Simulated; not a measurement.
Worked example: self-consistent single point of Ni (Fm-3m, 1 atom in the cell) in the unnamed code.

Method of the run: PBE, PAW files (plane waves; the unnamed code).

```yaml
crystal:
  lattice:
    - [0.00000, 1.75472, 1.75472]
    - [1.75472, 0.00000, 1.75472]
    - [1.75472, 1.75472, 0.00000]
  atoms:
    - { symbol: Ni, position: [0.00000, 0.00000, 0.00000], spin: 1.0 }
```
(The spins are starting values, not results.)

Reference input (self-consistent single point, DFT, PBE, plane waves, PAW files): basis.ecutwfc = 30.9 Ry; kpoints.mp_grid.grid = 16 16 16; hamiltonian.xc = pbe; hamiltonian.pseudopotentials = {kind: paw} (the program's default PAW files); magnetization.spin_polarized = true; scf.occupations.method = gaussian; scf.occupations.width = 0.0073 Ry. This run's input differs from it in these lines:

Input for the unnamed code:
```diff
@@ -10,3 +10,3 @@
 kpoints:
-  mp_grid: { grid: [16, 16, 16] }
+  mp_grid: { grid: [18, 18, 18] }
 hamiltonian:
@@ -17,3 +17,3 @@
 scf:
-  occupations: { method: gaussian, width: 0.0073 Ry }
+  occupations: { method: gaussian, width: 0.0037 Ry }
 output:
```

Log, with long lists cut:

```
SCF iter   1: F=—  HF=-5839.097585 eV  |F-HF|=—  |Δ(HF+E_count)|=         —  Δρ=6.22e-2 (↑4.68e-2 ↓6.22e-2)  dr2=7.15e-1  dr2_m=1.13e-2  M=0.863 μB ∫|m|=0.920 μB  β_m=0.30  ethr=3.10e-3  ⟨swp⟩=3.4  Hψ=24087  notcnv=0
Mixer restart at iter 1: flushing history
all-band conjugate gradients solve this SCF's bands
preconditioner: auto → none
   [... lines left out ...]
SCF iter  11: F=-5839.726569 eV  HF=-5839.726569 eV  |F-HF|=2.33e-9  |Δ(HF+E_count)|=   1.30e-8  Δρ=1.80e-5 (↑1.80e-5 ↓1.41e-5)  dr2=1.02e-9  dr2_m=2.55e-8  M=0.621 μB ∫|m|=0.712 μB  β_m=0.98  ethr=1.31e-11  ⟨swp⟩=2.0  Hψ=8165  notcnv=0  defer=240
SCF iter  12: F=-5839.726569 eV  HF=-5839.726569 eV  |F-HF|=9.50e-9  |Δ(HF+E_count)|=  3.87e-10  Δρ=7.89e-6 (↑5.92e-6 ↓7.89e-6)  dr2=1.22e-8  dr2_m=1.09e-10  M=0.621 μB ∫|m|=0.712 μB  ethr=5.69e-12  ⟨swp⟩=3.4  Hψ=19367  notcnv=0
SCF 1 converged in 12 iterations: F = -5839.726569 eV  dr2 = 1.22e-8
Magnetization: 0.6213 μB (9.3107 up, 8.6893 down)
Absolute magnetization: 0.7133 μB (∫|ρ↑−ρ↓|, with the PAW one-centre terms)
Spin contamination: 0.0068 ħ² per cell (⟨S²⟩ above its minimum at these occupations)
Per-site moments (μB) at R_I (Å): [(0.6600731203556017, 1.0236388891440185)]
Free energy (F): -5839.726569 eV
Internal energy: -5839.724865 eV  (E = F + TS)
E sigma→0 (E₀):  -5839.725717 eV
Entropy (-TS):   -0.001704 eV (-1.704 meV/atom)
Fermi energy:    18.115606 eV
--- Forces (eV/Å), atoms counted from 1 ---
  atom   1  Ni    -0.00000000     0.00000000     0.00000000
--- Stress (GPa, compression-positive) ---
        1.449102       0.000000       0.000000
       -0.000000       1.449102      -0.000000
        0.000000      -0.000000       1.449102
  P = ⅓ Tr σ = 1.4491 GPa (14.491 kbar)
  The stress holds the Pulay correction. Without it, at fixed plane waves, as pw.x and ABINIT print it: P = 1.3327 GPa
```

The run converged in 12 iterations. Against the reference run the free energy goes up by 1.4 meV/atom, the pressure moves little (1.40 to 1.45 GPa) and the size of the net moment moves little (0.60 to 0.62 μB/atom).

The starting cell has typed, rounded lattice constants, without a prior relaxation at this level. Its lattice was rescaled by up to half a per cent. With one magnetic atom in the cell only a parallel order is possible. The unnamed code's pressure includes its estimate of the finite-basis (Pulay) stress.
